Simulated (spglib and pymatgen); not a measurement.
## Rb₂NaPdF₆ in I4/mmm

Space group I4/mmm (No. 139); a = b = 6.0988 Å, c = 9.0008 Å, α = β = γ = 90.00°

| atom | site | symmetry | x | y | z |
|---|---|---|---|---|---|
| Rb | 4d | -4m2 | 0.0000 | 0.5000 | 0.2500 |
| Na | 2b | 4/mmm | 0.0000 | 0.0000 | 0.5000 |
| Pd | 2a | 4/mmm | 0.0000 | 0.0000 | 0.0000 |
| F | 8h | m.2m | 0.2315 | 0.2315 | 0.0000 |
| F | 4e | 4mm | 0.0000 | 0.0000 | 0.2461 |

### Question
What layers does a cut along (001) meet, and what is the surface unit cell?

### Answer
Surface mesh 6.099 Å × 6.099 Å, angle 90.0°, area 37.20 Å². The stacking repeats (up to a lateral shift) every 4.500 Å. Layers (atoms within 0.1 Å grouped), per mesh:

```
layer  height (Å)     atoms  gap to next (Å)
-----  ----------  --------  ---------------
1            0.00  F4 Na Pd             2.25
2            2.25    F2 Rb2             2.25
```

Coordinates from mp-1205865 of the Materials Project (computed, not measured). By spglib and pymatgen, symprec 0.01 Å.
